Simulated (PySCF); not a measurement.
Gas-phase reaction: 6 CH3SiH3 + C6H6 → 3 ethylsilane + 3 (CH3)2Si

Energies from PySCF, thermal terms from the rigid-rotor harmonic-oscillator model, ideal gas at 1 bar. † marks an energy on the PBE0/def2-TZVP geometry and frequencies; other levels use their own. MP2 and CCSD(T) freeze the core. 6-31G* has spherical d functions here. All species are closed-shell singlets. (CH3)2Si: computed as isolated molecules; such fragments, hydroxides, amides, oligomers or adducts are transient or little studied in the gas. MP2 isn't extrapolated to the basis-set limit. CCSD(T) isn't extrapolated to the basis-set limit.

```
level               ΔH°(298 K), kJ
------------------  --------------
BLYP/def2-TZVP†                442
CCSD(T)/def2-SVP†              421
HF/6-31G*               (withheld)
HF/def2-TZVP†           (withheld)
M06-2X/def2-TZVP†       (withheld)
MP2/def2-SVP†                  464
MP2/def2-TZVPP†                454
PBE0/def2-TZVP                 418
ωB97X-V/def2-TZVP†      (withheld)
```

Q: Fill in the missing entries.

A: 
- HF/6-31G*, ΔH°(298 K), kJ: 442
- HF/def2-TZVP†, ΔH°(298 K), kJ: 486
- M06-2X/def2-TZVP†, ΔH°(298 K), kJ: 384
- ωB97X-V/def2-TZVP†, ΔH°(298 K), kJ: 426
